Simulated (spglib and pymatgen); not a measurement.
Simulated powder pattern, Fe Kα, λ = 1.93735 Å (kinematic, ideal powder, no thermal factors, no anomalous dispersion; the 14 strongest lines at most, above 1 %, up to 2θ = 90°):

| 2θ (°) | I/Imax (%) |
|---|---|
| 30.98 | 9.9 |
| 31.91 | 9.2 |
| 38.96 | 14 |
| 50.59 | 68 |
| 55.46 | 100 |
| 57.45 | 63 |
| 57.55 | 64 |
| 60.29 | 30 |
| 64.45 | 8.4 |
| 64.58 | 3.7 |
| 65.11 | 42 |
| 72.93 | 18 |
| 73.23 | 33 |
| 82.21 | 3.8 |

Question: Pick the candidate that matches the pattern.
A. Cr2B, Fddd, origin choice 1 (No. 70), a = 4.1891 Å, b = 7.2974 Å, c = 14.5064 Å, α = β = γ = 90.00°
B. Cr2Se3, P-31c (No. 163), a = b = 6.3364 Å, c = 11.7732 Å, α = β = 90.00°, γ = 120.00°
C. BN, R3m, hexagonal axes (No. 160), a = b = 2.5022 Å, c = 10.1188 Å, α = β = 90.00°, γ = 120.00°
D. CrB2, P6/mmm (No. 191), a = b = 2.9593 Å, c = 3.0319 Å, α = β = 90.00°, γ = 120.00°

Answer: A, Cr2B, Fddd, origin choice 1 (No. 70), a = 4.1891 Å, b = 7.2974 Å, c = 14.5064 Å, α = β = γ = 90.00°

Other candidates: CrB2, DFT-relaxed, Materials Project mp-374; BN, DFT-relaxed, Materials Project mp-13150; Cr2Se3, DFT-relaxed, Materials Project mp-1189023.

Coordinates from mp-569424 of the Materials Project (computed, not measured). By spglib and pymatgen, symprec 0.01 Å.
